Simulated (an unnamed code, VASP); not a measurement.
## Cross-check of Se (Selenium) between VASP and the unnamed code

One calculation is typed for both programs; each brings its own data sets and cutoff. How far apart do they land?

Calculated with the unnamed code; plane waves, with VASP 6.6.1 beside it; band structure at LDA, band structure at PBE and band structure at LDA, spin-orbit coupling.

**1. The starting structure**

The structure is trigonal, space group P3_121 (No. 152). Conventional cell: a = 4.366 Å, b = 4.366 Å, c = 4.954 Å, α = 90.00°, β = 90.00°, γ = 120.00°. Se has 2 Se at 2.37 Å nearest.

**2. VASP: band structure, LDA**

The same path points are solved in both programs, so levels can be compared one by one.

Lines of VASP's logs that name or quote its potential files are left out.

INCAR

```
SYSTEM = Se
PREC = Accurate
ENCUT = 350
EDIFF = 1E-06
NELM = 100
ISMEAR = 0
SIGMA = 0.03
LREAL = .FALSE.
ALGO = Normal
GGA = CA
NBANDS = 22
LORBIT = 11
LWAVE = .FALSE.
LCHARG = .FALSE.
KPAR = 4
```

POSCAR

```
Se
1.0
    4.3662000000      0.0000000000      0.0000000000
   -2.1831000000      3.7812401180      0.0000000000
    0.0000000000      0.0000000000      4.9536000000
Se
3
Direct
    0.7746000000      0.7746000000      0.0000000000
    0.0000000000      0.2254000000      0.6666666667
    0.2254000000      0.0000000000      0.3333333333
```

KPOINTS

```
Automatic mesh
0
Gamma
6 6 4
0 0 0
```

KPOINTS_OPT

```
Line mode
10
Line-mode
Reciprocal
  0.00000000   0.00000000   0.00000000 GAMMA
  0.50000000   0.00000000   0.00000000 M

  0.50000000   0.00000000   0.00000000 M
  0.33333333   0.33333333   0.00000000 K

  0.33333333   0.33333333   0.00000000 K
  0.00000000   0.00000000   0.00000000 GAMMA

  0.00000000   0.00000000   0.00000000 GAMMA
  0.00000000   0.00000000   0.50000000 A

  0.00000000   0.00000000   0.50000000 A
  0.50000000   0.00000000   0.50000000 L

  0.50000000   0.00000000   0.50000000 L
  0.33333333   0.33333333   0.50000000 H

  0.33333333   0.33333333   0.50000000 H
  0.00000000   0.00000000   0.50000000 A

  0.50000000   0.00000000   0.50000000 L
  0.50000000   0.00000000   0.00000000 M

  0.33333333   0.33333333   0.00000000 K
  0.33333333   0.33333333   0.50000000 H
```

Potentials, in the order of the species: Se (LDA family, release 64).

Launch:

```sh
mpirun -np 4 vasp_std
```

Numbers of over 12 decimals in the logs are rounded to 6 here.

The program printed:

```text
[banner, memory and clock lines left out]
running    4 mpi-ranks, on    1 nodes
 distrk:  each k-point on    1 cores,    4 groups
 distr:  one band on    1 cores,    1 groups

 POSCAR found type information on POSCAR Se
 POSCAR found :  1 types and       3 ions
 LDA part: xc-table for (Slater(with rela. corr.)+CA(PZ))
 , standard interpolation
 POSCAR, INCAR and KPOINTS ok, starting setup
 FFT: planning ... GRIDC
 FFT: planning ... GRID_SOFT
 FFT: planning ... GRID
 WAVECAR not read
 entering main loop
       N       E                     dE             d eps       ncg     rms          rms(c)
DAV:   1     0.599513309038E+02    0.59951E+02   -0.54121E+03  1056   0.494E+02
DAV:   2    -0.869574144163E+01   -0.68647E+02   -0.65252E+02  1358   0.114E+02
DAV:   3    -0.124247009984E+02   -0.37290E+01   -0.37017E+01  1320   0.271E+01
DAV:   4    -0.124477822193E+02   -0.23081E-01   -0.23079E-01  1246   0.257E+00
DAV:   5    -0.124479121550E+02   -0.12994E-03   -0.12993E-03  1318   0.185E-01    0.731E+00
DAV:   6    -0.123573474732E+02    0.90565E-01   -0.31631E-02  1212   0.854E-01    0.446E+00
DAV:   7    -0.123222331573E+02    0.35114E-01   -0.67773E-02  1266   0.117E+00    0.198E-01
DAV:   8    -0.123213615734E+02    0.87158E-03   -0.71848E-03  1182   0.405E-01    0.918E-02
DAV:   9    -0.123213873768E+02   -0.25803E-04   -0.24535E-04  1290   0.730E-02    0.274E-02
DAV:  10    -0.123213875516E+02   -0.17479E-06   -0.14901E-05  1280   0.186E-02    0.584E-03
DAV:  11    -0.123213878828E+02   -0.33120E-06   -0.19830E-06  1220   0.636E-03
   1 F= -.12321388E+02 E0= -.12321388E+02  d E =-.121191E-13
 Start KPOINTS_OPT (optional k-point list driver)
k-point batch [1-24\90]
       N       E                     dE             ncg
DAV:   1     0.883907045536E+02   -0.79164E+04     1056
DAV:   2    -0.154994111931E+04   -0.16383E+04     1406
DAV:   3    -0.163983777265E+04   -0.89897E+02     1322
DAV:   4    -0.164042187065E+04   -0.58410E+00     1206
DAV:   5    -0.164042497572E+04   -0.31051E-02     1344
DAV:   6    -0.164042500683E+04   -0.31110E-04     1264
DAV:   7    -0.164042500721E+04   -0.37358E-06     1152
[...]
k-point batch [73-90\90]
       N       E                     dE             ncg
DAV:   1     0.203102673395E+04   -0.80469E+04      792
DAV:   2     0.809393535690E+03   -0.12216E+04     1072
DAV:   3     0.743513508170E+03   -0.65880E+02     1004
DAV:   4     0.743069397629E+03   -0.44411E+00      948
DAV:   5     0.743066817920E+03   -0.25797E-02     1036
DAV:   6     0.743066791595E+03   -0.26324E-04     1022
DAV:   7     0.743066791287E+03   -0.30854E-06      876
```

OUTCAR, selected parts (step 2):

```text
ion  position               nearest neighbor table
   1  0.775  0.775  0.000-   2 2.37   3 2.37
   2  0.000  0.225  0.667-   1 2.37   3 2.37
   3  0.225  0.000  0.333-   1 2.37   2 2.37

  LATTYP: Found a hexagonal cell.
 ALAT       =     4.3662000000
 C/A-ratio  =     1.1345334616

 Subroutine GETGRP returns: Found  6 space group operations
 (whereof  2 operations were pure point group operations)

The static configuration has the point symmetry C_2 .
 The point group associated with its full space group is D_3 .

 Found     24 irreducible k-points:

   k-points           NKPTS =     24   k-points in BZ     NKDIM =     24   number of bands    NBANDS=     22

   dimension x,y,z NGX =    28 NGY =   28 NGZ =   30
   dimension x,y,z NGXF=    56 NGYF=   56 NGZF=   60

   ENCUT  =  350.0 eV  25.72 Ry    5.07 a.u.   6.66  6.66  7.56*2*pi/ulx,y,z

   NELECT =      18.0000    total number of electrons

 k-points in reciprocal lattice and weights: Automatic mesh
   0.00000000  0.00000000  0.00000000       0.007
   0.16666667  0.00000000  0.00000000       0.042
   0.33333333  0.00000000  0.00000000       0.042
   0.50000000  0.00000000  0.00000000       0.021
   0.16666667  0.16666667  0.00000000       0.042
   0.33333333  0.16666667  0.00000000       0.083
   0.33333333  0.33333333  0.00000000       0.014
   0.00000000  0.00000000  0.25000000       0.014
   0.16666667  0.00000000  0.25000000       0.042
[...]
0.33333333  0.16666667  0.50000000       0.083
   0.33333333  0.33333333  0.50000000       0.014

 average (electrostatic) potential at core
       1 -62.2595       2 -62.2595       3 -62.2595

 E-fermi :   2.8155

 k-point     1 :       0.0000    0.0000    0.0000
  band No.  band energies     occupation
    ...
      5      -1.1895      2.00000
      6      -1.1314      2.00000
      7       0.6120      2.00000
      8       0.6120      2.00000
      9       2.2635      2.00000
     10       4.4583      0.00000
     11       4.4583      0.00000
     12       4.7511      0.00000
     13       8.5473      0.00000
     14       8.9653      0.00000
    ...

 k-point     2 :       0.1667    0.0000    0.0000
  band No.  band energies     occupation
    ...
      5      -1.5090      2.00000
      6      -0.9323      2.00000
      7       0.6495      2.00000
      8       1.0052      2.00000
      9       2.0557      2.00000
     10       4.3545      0.00000
     11       4.4639      0.00000
     12       5.0269      0.00000
     13       8.5395      0.00000
     14       8.7770      0.00000
    ...

 k-point     3 :       0.3333    0.0000    0.0000
  band No.  band energies     occupation
    ...
      5      -1.9107      2.00000
      6      -0.9642      2.00000
      7       0.3278      2.00000
      8       0.9190      2.00000
      9       1.7494      2.00000
     10       4.4899      0.00000
     11       4.7405      0.00000
     12       5.9431      0.00000
     13       8.0797      0.00000
     14       9.1409      0.00000
    ...

  Total       -0.8010572     -0.8010572     -0.0520690     -0.0000000      0.0000000     -0.0000000
  in kB      -15.6933372    -15.6933372     -1.0200716     -0.0000000      0.0000000     -0.0000000
  external PRESSURE =     -10.8022486 kB  Pullay stress =       0.0000000 kB

  energy-cutoff  :      350.00
  volume of cell :       81.78
      direct lattice vectors                 reciprocal lattice vectors
     4.366200000  0.000000000  0.000000000     0.229032110  0.132231751  0.000000000
    -2.183100000  3.781240118  0.000000000     0.000000000  0.264463501  0.000000000
     0.000000000  0.000000000  4.953600000     0.000000000  0.000000000  0.201873385

 POSITION                                       TOTAL-FORCE (eV/Angst)
 -----------------------------------------------------------------------------------
      1.69103      2.92895      0.00000        -0.132765     -0.229955     -0.000000
     -0.49207      0.85229      3.30240        -0.132765      0.229955     -0.000000
      0.98414      0.00000      1.65120         0.265529     -0.000000      0.000000
 -----------------------------------------------------------------------------------
    total drift:                                0.000001      0.000001     -0.000000

  FREE ENERGIE OF THE ION-ELECTRON SYSTEM (eV)
  ---------------------------------------------------
  free  energy   TOTEN  =       -12.3213878828 eV

  energy  without entropy=      -12.3213878828  energy(sigma->0) =      -12.32138788

 total charge
# of ion       s       p       d       tot
------------------------------------------
    1        1.517   2.174   0.058   3.749
    2        1.517   2.174   0.058   3.749
    3        1.517   2.174   0.058   3.749
--------------------------------------------------
tot          4.551   6.522   0.173  11.246

[... 3 further parts left out ...]
```

The run ends at a pressure of -1.08 GPa, with forces up to 0.27 eV/Å.

**3. The unnamed code: band structure, LDA**

The unnamed code runs on its default PAW (the set named soft_2) files.

The same cell, functional (in two slightly different forms), mesh and smearing now go to the unnamed code, which takes its cutoff from its data sets.

input.yaml

```yaml
crystal:
  lattice:
    - [4.3662, 0.0, 0.0]
    - [-2.1831, 3.781240118, 0.0]
    - [0.0, 0.0, 4.9536]
  atoms:
    - { symbol: Se, position: [0.7746, 0.7746, 0.0] }
    - { symbol: Se, position: [0.0, 0.2254, 0.6666666667] }
    - { symbol: Se, position: [0.2254, 0.0, 0.3333333333] }
hamiltonian:
  xc: lda
  pseudopotentials: { kind: paw }
kpoints:
  mp_grid: { grid: [6, 6, 4] }
  band_path:
    path:
      - [0.0, 0.0, 0.0]
      - [0.16667, 0.0, 0.0]
      - [0.33333, 0.0, 0.0]
      - [0.5, 0.0, 0.0]
      - [0.46296, 0.07407, 0.0]
      - [0.40741, 0.18519, 0.0]
      - [0.35185, 0.2963, 0.0]
      - [0.2963, 0.2963, 0.0]
      - [0.18519, 0.18519, 0.0]
      - [0.07407, 0.07407, 0.0]
      - [0.0, 0.0, 0.0]
      - [0.0, 0.0, 0.16667]
      - [0.0, 0.0, 0.33333]
      - [0.0, 0.0, 0.5]
      - [0.11111, 0.0, 0.5]
      - [0.33333, 0.0, 0.5]
      - [0.5, 0.0, 0.5]
      - [0.46296, 0.07407, 0.5]
      - [0.40741, 0.18519, 0.5]
      - [0.35185, 0.2963, 0.5]
      - [0.33333, 0.33333, 0.5]
      - [0.2963, 0.2963, 0.5]
      - [0.18519, 0.18519, 0.5]
      - [0.07407, 0.07407, 0.5]
      - [0.5, 0.0, 0.5]
      - [0.5, 0.0, 0.33333]
      - [0.5, 0.0, 0.16667]
      - [0.5, 0.0, 0.0]
      - [0.33333, 0.33333, 0.11111]
      - [0.33333, 0.33333, 0.27778]
      - [0.33333, 0.33333, 0.5]
    npoints: 1
scf:
  occupations: { method: gaussian, width: 0.03 }
  n_extra_bands: 7
output:
  forces: true
  stress: true
  eigenvalues: true
  write_density: true
  write_potential: true
  elf: true
  volumetric_format: npy
```

Launch:

```sh
dft run input.yaml --threads 2 --pin off --max-ram 4608MiB --backend cpu --events-out ev --progress --plain --runs-dir out
```

The program printed:

```text
scf.n_extra_bands = 7 over 24 filled bands (N_el = 48.0): the run solves 31 bands
Engine: dft, aarch64-unknown-linux-gnu
Pseudopotentials: kind: paw
Pseudopotential: Se, paw, valence charge 16, recommended cutoff 420 eV (normal), Se.paw
Functional definition: SPW92
  exchange = slater_x
  correlation = pw_c
Crystal: 3 atoms, lattice volume = 81.782 Å³
Basis set: ecut = 420 eV, 1583 PW (Γ)
Bands: 31, of which v1, the nominal top of the filled ones, is band 24 counted from 1 (23 counted from 0)
Symmetry: 6 space group operations
Space group: P3121 (ITA 152), of the structure as read, at distance tolerance 4.3e-5 Å
k-points: 24 of 144 (time reversal used)
Non-local potential: Se, projectors of the file, l = 0: 2, l = 1: 2, l = 2: 3, l = 3: 1
PAW form: soft (Blöchl's): semilocal exchange-correlation on the pseudo side does not see the compensation charge
PAW frozen core: Se, regenerated for the run's functional, and the local potential with it (the file was generated under x = pbe(κ = 0.804, μ = 0.219515), c = pbe(β = 0.066725))
PAW one-centre angular grid: Se, 590 points (default); XC on 64 Gauss nodes
Initial density: superposition of atomic densities (neutral atoms: chi_scale 0, normalization atom), corrected by the library's trained network
Initial wavefunctions: pseudopotential atomic-orbital guess
Functional: x = slater, c = lda
SCF iter   1: F=—  HF=-16149.626941 eV  |F-HF|=—  |Δ(HF+E_count)|=         —  Δρ=4.91e-3  dr2=8.53e-3  ethr=1.77e-3  ⟨swp⟩=6.2  Hψ=3426  notcnv=0
preconditioner: auto → Resta (q_TF=auto, 2.496 Å⁻¹)  ε∞=3.2  [insulator: Δε(μ)=0.904 eV  Ē_g=11.644 eV  σ=0.030 eV  W_gap=1.00  n_scr=20 (ndim 8)  ℏωp=17.4 eV  f_vac=0.095  D(μ)=0.00/eV (n_scr^D=0)  ε∞_Penn≈3.2]
SCF iter   2: F=—  HF=-16149.624988 eV  |F-HF|=—  |Δ(HF+E_count)|=   1.95e-3  Δρ=2.64e-3  dr2=2.61e-3  ethr=1.78e-5  ⟨swp⟩=1.6  Hψ=958  notcnv=0  defer=9
SCF iter   3: F=—  HF=-16149.624600 eV  |F-HF|=—  |Δ(HF+E_count)|=   3.88e-4  Δρ=2.35e-4  dr2=6.24e-5  ethr=5.44e-6  ⟨swp⟩=2.0  Hψ=917  notcnv=0  defer=9
SCF iter   4: F=—  HF=-16149.624601 eV  |F-HF|=—  |Δ(HF+E_count)|=   1.48e-6  Δρ=7.17e-5  dr2=5.10e-6  ethr=1.30e-7  ⟨swp⟩=2.0  Hψ=896  notcnv=0  defer=9
SCF iter   5: F=—  HF=-16149.624602 eV  |F-HF|=—  |Δ(HF+E_count)|=   9.76e-7  Δρ=1.64e-5  dr2=2.88e-7  ethr=1.06e-8  ⟨swp⟩=2.0  Hψ=868  notcnv=0  defer=9
SCF iter   6: F=-16149.624603 eV  HF=-16149.624603 eV  |F-HF|=1.78e-9  |Δ(HF+E_count)|=   1.60e-7  Δρ=3.80e-6  dr2=1.21e-8  ethr=2.08e-10  ⟨swp⟩=11.2  Hψ=4934  notcnv=0
SCF 1 converged in 6 iterations: F = -16149.624603 eV  dr2 = 1.21e-8
  greatest PAW one-centre occupation: 1.000 electrons in one spin orbital (limit 2), on the Se atom at site 0 (counted from 0), in its partial waves of l = 2
NSCF: frozen V_eff on 31 k-points
SCF converged after 6 iterations
Free energy (F): -16149.624603 eV
Harris-Foulkes:  -16149.624603 eV  (|F-HF|=1.78e-9)
Internal energy: -16149.624603 eV  (E = F + TS)
E sigma→0 (E₀):  -16149.624603 eV
Fermi energy:    7.060375 eV
--- Per-component energies (eV) ---
  E_band       = -1245.774699
  E_kinetic    = 353.256374
  E_local      = -7766.527704  (includes V_loc(G=0)·N_el)
  E_nonlocal   = -1763.457261
  E_hartree    = 3793.846060
  E_xc         = -308.868381
  E_vxc        = -292.908966  (∫ρ·V_xc dr)
  E_paw        = -5482.949266  (= ΣΔE_a)
  E_vpaw       = 636.168094  (= ΣTr[D̂ρ^β])
  E_aug_tail   = -0.001858  (compensation charges beyond the density's cutoff)
  E_ewald      = -4981.574654
  E_core_change = 6.652087  (= ΣΔE_core)
  E_smearing   = -0.000000  (= −TS)
  E_closure    = 0.000000  (closes the sum)
  Σ components = -16149.624603   (vs F -16149.624603, Δ=0.00e0)
--- Forces (eV/Å), atoms counted from 1 ---
  atom   1  Se    -0.10689311    -0.18514429     0.00000000
  atom   2  Se    -0.10689311     0.18514429    -0.00000000
  atom   3  Se     0.21378622    -0.00000000     0.00000000
  max |Σ_I F_I| component: 1.11e-16 eV/Å
--- Stress (GPa, compression-positive) ---
       -1.718721       0.000000      -0.000000
        0.000000      -1.718721       0.000000
       -0.000000       0.000000      -0.382853
  P = ⅓ Tr σ = -1.2734 GPa (-12.734 kbar)
--- Band table (eV; the first three rows and the last of 24) ---
  k-point 0: bands = [... 20 lower, 2.8101, 4.5577, 4.5577, 6.2022, 8.3968, 8.3968, 8.6869, 12.4735, ... 3 higher]
  k-point 1: bands = [... 20 lower, 3.0871, 4.6462, 5.0374, 5.7639, 7.9339, 8.0526, 8.1903, 13.2135, ... 3 higher]
  k-point 2: bands = [... 20 lower, 3.2040, 5.0357, 5.0357, 5.4871, 7.6864, 7.6864, 7.8137, 12.7888, ... 3 higher]
  k-point 23: bands = [... 20 lower, 1.6087, 5.6149, 6.3819, 6.3819, 7.5212, 9.2395, 9.2395, 13.0779, ... 3 higher]
```

Wall time 5.1 s (2 threads of Arm Neoverse V2, shared host); peak memory 0.33 GiB; 9.6 s of CPU time.

**4. Differences**

Known differences besides the potentials themselves: the two LDA forms differ slightly; the data sets hold 48 valence electrons in the unnamed code (default PAW (the set named soft_2) files) and 18 in VASP; the cutoff is 420 eV in the unnamed code and 350 eV in VASP; VASP's log shows a relativistic correction to its local exchange, the unnamed code's none. Total energies have different zeros and are not compared.

The two programs side by side:

```
                     quantity  unnamed  VASP  difference
               pressure (GPa)   -1.27  -1.08       -0.19
gap over the path points (eV)   0.922  0.911      +0.011
```

Forces (eV/Å; atoms numbered as in POSCAR):

```
atom        unnamed x, y, z           VASP x, y, z
 Se1  -0.107, -0.185, 0.000  -0.133, -0.230, 0.000
 Se2   -0.107, 0.185, 0.000   -0.133, 0.230, 0.000
 Se3    0.214, 0.000, 0.000    0.266, 0.000, 0.000
```

Levels at points of the path, from each program's valence-band top (eV; 4 filled, then empty):

```
k (reciprocal lattice)                                 unnamed                                    VASP
     0.000 0.000 0.000  -3.79 -2.04 -2.04 -0.40 1.80 1.80 2.09  -3.80 -2.06 -2.06 -0.41 1.79 1.79 2.08
     0.167 0.000 0.000  -3.60 -2.01 -1.65 -0.60 1.69 1.80 2.36  -3.60 -2.02 -1.66 -0.61 1.69 1.80 2.36
     0.333 0.000 0.000  -3.63 -2.33 -1.74 -0.91 1.83 2.08 3.28  -3.63 -2.34 -1.75 -0.92 1.82 2.07 3.27
     0.500 0.000 0.000  -3.47 -2.94 -1.79 -1.00 1.83 2.24 4.05  -3.48 -2.95 -1.80 -1.01 1.82 2.23 4.05
     0.463 0.074 0.000  -3.42 -2.93 -1.86 -1.10 1.92 2.38 4.00  -3.42 -2.94 -1.87 -1.11 1.91 2.37 4.00
     0.407 0.185 0.000  -3.20 -2.91 -2.20 -1.43 2.33 2.88 3.79  -3.21 -2.92 -2.20 -1.44 2.32 2.87 3.79
     0.352 0.296 0.000  -2.91 -2.88 -2.63 -1.63 2.86 3.07 3.66  -2.92 -2.89 -2.63 -1.65 2.85 3.06 3.66
     0.296 0.296 0.000  -3.06 -2.78 -2.54 -1.60 2.75 3.08 3.62  -3.06 -2.79 -2.54 -1.61 2.74 3.08 3.62
     0.185 0.185 0.000  -3.43 -2.27 -1.80 -1.13 2.09 2.33 2.94  -3.44 -2.28 -1.81 -1.14 2.08 2.33 2.94
     0.074 0.074 0.000  -3.58 -2.03 -1.73 -0.52 1.69 1.80 2.25  -3.58 -2.04 -1.74 -0.53 1.68 1.79 2.25
```

The forces differ by 30 meV/Å r.m.s., which is 19.5 % of the r.m.s. force of 0.15 eV/Å (both taken over all components). Among the levels compared at these points, filled levels agree within 16 meV and empty ones within 14 meV.

**5. What the set-up changes**

Further runs change the set-up of one program: the unnamed code's method, potentials or start, or VASP's data sets, cutoff or form of LDA. The table gives the unnamed code less VASP for each quantity, since a change that brings one quantity closer may part another.

```
                                        run  r.m.s. force difference (meV/Å)  pressure (GPa)  gap over the path points (eV)
                                   as above                               30           -0.19                          0.011
                       cores kept as stored                               22           -0.13                          0.012
   unnamed's larger PAW set (cutoff 580 eV)                               31           -0.19                          0.018
norm-conserving potentials (cutoff 1170 eV)                               17           -0.15                        -0.0034
```

Wall times of the further runs, in the table's order: the unnamed code 5.5 s, the unnamed code 8.2 s and the unnamed code 17 s, on 2 threads of Arm Neoverse V2, shared host.

**6. The unnamed code: band structure, PBE**

Levels along a path test the potential and the projectors away from the mesh points.

The cell is taken from a series of VASP runs on this material, whose earlier steps may have relaxed, scaled or displaced it; both programs get it as it stands.

input.yaml, as its differences from that of step 3:

```diff
@@ -10,3 +10,3 @@
 hamiltonian:
-  xc: lda
+  xc: pbe
   pseudopotentials: { kind: paw }
@@ -55,5 +55 @@
   eigenvalues: true
-  write_density: true
-  write_potential: true
-  elf: true
-  volumetric_format: npy
```

The program printed:

```text
[...]
Crystal: 3 atoms, lattice volume = 81.782 Å³
Basis set: ecut = 420 eV, 1583 PW (Γ), exchange–correlation on 60×60×72 points (8 copies of the dense FFT grid, shifted against one another)
Bands: 31, of which v1, the nominal top of the filled ones, is band 24 counted from 1 (23 counted from 0)
Symmetry: 6 space group operations
[...]
k-points: 24 of 144 (time reversal used)
[...]
k-point 0: bands = [... 20 lower, 3.1276, 4.8407, 4.8407, 6.4748, 8.7742, 8.7742, 9.0499, 13.0562, ... 3 higher]
  k-point 1: bands = [... 20 lower, 3.3871, 4.9382, 5.3151, 6.0499, 8.3433, 8.4142, 8.5846, 13.6336, ... 3 higher]
  k-point 2: bands = [... 20 lower, 3.4990, 5.3385, 5.3385, 5.7607, 8.0995, 8.0995, 8.1673, 13.1688, ... 3 higher]
  k-point 23: bands = [... 20 lower, 1.9338, 5.8992, 6.6687, 6.6687, 7.9213, 9.6009, 9.6009, 13.5512, ... 3 higher]
[key lines of the parts left out:]
SCF converged after 6 iterations
Free energy (F): -16407.197727 eV
Fermi energy:    7.409696 eV
P = ⅓ Tr σ = 2.7858 GPa (27.858 kbar)
```

It took 5 s on 2 threads; peak memory 0.32 GiB; 9.4 s of CPU time.

(Continued in part 2 of 2.)

[Lines on the potential files, build, host, timing and source positions are cut from VASP's logs without a mark.]

[Logs are printed without paths, hosts, clocks, repeated set-up lines and the standing remarks that a program may print on its own settings, such as how far it seeks lower states.]

[Hosts, paths, dates, database ids (printed as entryN), source tags and the programs' standing remarks are cut or masked in the printed files.]
